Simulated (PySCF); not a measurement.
Gas-phase reaction: 2 TiCl4.NH3 + 3 Cl2 ⇌ 2 TiCl4 + 6 HCl + N2

Computed with PySCF and rigid-rotor harmonic-oscillator thermochemistry at 1 bar. † marks an energy on the PBE0/def2-TZVP geometry and frequencies; other levels use their own. MP2 freezes the core. 6-31G* has spherical d functions here. All species are closed-shell singlets. B3LYP is the form with VWN-RPA correlation. Adducts (TiCl4.NH3) have no counterpoise correction, and HF, PBE, BLYP, B3LYP and PBE0 lack dispersion. TiCl4.NH3: computed as isolated molecules; such fragments, hydroxides, amides, oligomers or adducts are transient or little studied in the gas. MP2 isn't extrapolated to the basis-set limit.

MP2/def2-TZVPP† gives ΔH°(298 K) = -391 kJ.

Question: What do r2SCAN/def2-TZVP†, B3LYP/def2-TZVP†, B3LYP/6-31G* give?

Answer: r2SCAN/def2-TZVP†: -305 kJ; B3LYP/def2-TZVP†: -353 kJ; B3LYP/6-31G*: -298 kJ. For scale, ΔH°(298 K) is -391 kJ at this level, -307 kJ at ωB97M-V/def2-TZVP†, and runs from -462 to 203 kJ over the 19 levels computed.
